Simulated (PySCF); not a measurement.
Gas-phase reaction: Sn(CH3)4 + 3 H2 ⇌ SnH2 + 4 CH4

Computed with PySCF (xtb for GFN2) and rigid-rotor harmonic-oscillator thermochemistry at 1 bar. † marks an energy on the PBE0/def2-TZVP geometry and frequencies; other levels use their own. CCSD(T) freezes the core. All species are closed-shell singlets. Sn: scalar-relativistic def2 core potential, no spin-orbit coupling. SnH2: computed as isolated molecules; such fragments, hydroxides, amides, oligomers or adducts are transient or little studied in the gas. CCSD(T) isn't extrapolated to the basis-set limit. The harmonic model lacks anharmonicity and excited electronic states, which grow with temperature; levels with a mode under 35 cm⁻¹ are left out. Internal rotation in Sn(CH3)4 is treated as a harmonic vibration of one conformer, which makes the entropy rough.

```json
[
 {"level": "BLYP/def2-TZVP†", "ΔE electronic, kJ": "-145", "ΔH°(298 K), kJ": "-113", "ΔS°(298 K), J/K": "172", "ΔG°(1200 K), kJ": "-265"},
 {"level": "CCSD(T)/def2-SVP†", "ΔE electronic, kJ": "-131", "ΔH°(298 K), kJ": "-99", "ΔS°(298 K), J/K": "172", "ΔG°(1200 K), kJ": "-251"},
 {"level": "GFN2-xTB", "ΔE electronic, kJ": "-438", "ΔH°(298 K), kJ": "-392", "ΔS°(298 K), J/K": "158", "ΔG°(1200 K), kJ": "-527"},
 {"level": "HF/def2-TZVP†", "ΔE electronic, kJ": "-175", "ΔH°(298 K), kJ": "-143", "ΔS°(298 K), J/K": "172", "ΔG°(1200 K), kJ": "-295"},
 {"level": "PBE0/def2-TZVP", "ΔE electronic, kJ": "-100", "ΔH°(298 K), kJ": "-68", "ΔS°(298 K), J/K": "172", "ΔG°(1200 K), kJ": "-220"},
 {"level": "ωB97M-V/def2-TZVP†", "ΔE electronic, kJ": "-82", "ΔH°(298 K), kJ": "-50", "ΔS°(298 K), J/K": "172", "ΔG°(1200 K), kJ": "-201"},
 {"level": "ωB97X-V/def2-TZVP†", "ΔE electronic, kJ": "-77", "ΔH°(298 K), kJ": "-45", "ΔS°(298 K), J/K": "172", "ΔG°(1200 K), kJ": "-197"}
]
```
ΔH° is lowest at GFN2-xTB and highest at ωB97X-V/def2-TZVP†. No reference value is set beside these.
